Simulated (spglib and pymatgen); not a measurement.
Space group P6₃/mmc (No. 194); a = b = 3.650 Å, c = 11.721 Å, α = β = 90.00°, γ = 120.00°

```csv
atom,site,symmetry,x,y,z
Sm,2a,-3m.,0.0000,0.0000,0.0000
Sm,2c,-6m2,0.3333,0.6667,0.2500
```

### Question
Generate every atomic position in the conventional cell.

### Answer
4 atoms, in fractional coordinates:

```csv
atom,x,y,z
Sm,0.0000,0.0000,0.0000
Sm,0.0000,0.0000,0.5000
Sm,0.3333,0.6667,0.2500
Sm,0.6667,0.3333,0.7500
```

Coordinates from mp-69 of the Materials Project (computed, not measured). Analysis: spglib and pymatgen, 0.01 Å.
